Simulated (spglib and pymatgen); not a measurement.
```cif
data_Er4O16Sb4
_chemical_formula_sum 'Er4 Sb4 O16'
_space_group_name_H-M_alt 'P-1'
_space_group_IT_number 2
_space_group_name_Hall '-P 1'
_cell_length_a 5.29736
_cell_length_b 7.43057
_cell_length_c 7.54656
_cell_angle_alpha 81.380
_cell_angle_beta 88.070
_cell_angle_gamma 89.655
loop_
_atom_site_label
_atom_site_type_symbol
_atom_site_symmetry_multiplicity
_atom_site_Wyckoff_symbol
_atom_site_fract_x
_atom_site_fract_y
_atom_site_fract_z
_atom_site_occupancy
Er1 Er 2 i 0.73590 0.61410 0.13260 1
Er2 Er 2 i 0.78560 0.10970 0.15560 1
Sb1 Sb 2 i 0.23800 0.80590 0.33600 1
Sb2 Sb 2 i 0.27560 0.30870 0.33600 1
O1 O 2 i 0.08900 0.31090 0.56620 1
O2 O 2 i 0.39310 0.56120 0.32700 1
O3 O 2 i 0.12540 0.06230 0.33080 1
O4 O 2 i 0.59950 0.19380 0.43110 1
O5 O 2 i 0.03870 0.82620 0.11310 1
O6 O 2 i 0.49130 0.32350 0.11040 1
O7 O 2 i 0.46780 0.11970 0.81500 1
O8 O 2 i 0.00640 0.38370 0.16950 1
```

Task: How many optical modes are there at Γ, of which symmetry, and which show in IR and Raman spectra?

Result: Point group -1, 24 atoms in the primitive cell, 72 modes. Γ = 36Ag + 36Au. Acoustic: 3Au. IR active: 33Au. Raman active: 36Ag. Silent: none. (Labels as in phonopy's character tables, standard setting.)

Coordinates from mp-1213308 of the Materials Project (computed, not measured). Worked out with spglib and pymatgen to 0.01 Å.
